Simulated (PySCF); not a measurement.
Gas-phase reaction: 3 HF + 3 c-Si₃H₆ = SiHF₃ + 2 i-Si₄H₁₀

Energies from PySCF, thermal terms from the rigid-rotor harmonic-oscillator model, ideal gas at 1 bar. † marks an energy on the PBE0/def2-TZVP geometry and frequencies; other levels use their own. MP2 and CCSD(T) freeze the core. 6-31G* has spherical d functions here. All species are closed-shell singlets. B3LYP is the form with VWN-RPA correlation. c-Si₃H₆: computed as isolated molecules; such fragments, hydroxides, amides, oligomers or adducts are transient or little studied in the gas. MP2 isn't extrapolated to the basis-set limit; its ΔH°(298 K) is -881.6 kJ in def2-SVP and -891.4 kJ in def2-TZVPP. CCSD(T) isn't extrapolated to the basis-set limit. The harmonic model lacks anharmonicity and excited electronic states, which grow with temperature; levels with a mode under 35 cm⁻¹ are left out. Internal rotation in i-Si₄H₁₀ is treated as a harmonic vibration of one conformer, which makes the entropy rough.

ΔH° and ΔS° at 298 K: B3LYP/6-31G* -980 kJ, -338 J/K; B3LYP/def2-TZVP† -887 kJ, -348 J/K; CCSD(T)/def2-SVP† -862 kJ, -348 J/K; HF/6-31G* -1042 kJ, -328 J/K; MP2/def2-TZVPP† -891 kJ, -348 J/K; PBE/def2-TZVP† -799 kJ, -348 J/K.

With the heat capacities included, give log10 K (1 bar) at 600, 1000, 1200, 1400, 1600 K from B3LYP/6-31G*, B3LYP/def2-TZVP†, CCSD(T)/def2-SVP†, HF/6-31G*, MP2/def2-TZVPP†, PBE/def2-TZVP†.


```
T (K)  B3LYP/6-31G*  B3LYP/def2-TZVP†  CCSD(T)/def2-SVP†  HF/6-31G*  MP2/def2-TZVPP†  PBE/def2-TZVP†
-----  ------------  ----------------  -----------------  ---------  ---------------  --------------
600            67.5              58.9               56.7       73.4             59.3            51.3
1000           33.4              28.0               26.7       37.1             28.2            23.4
1200           25.0              20.4               19.3       28.1             20.6            16.6
1400           19.0              15.0               14.0       21.7             15.1            11.7
1600           14.5              11.0               10.1       17.0             11.1             8.1
```
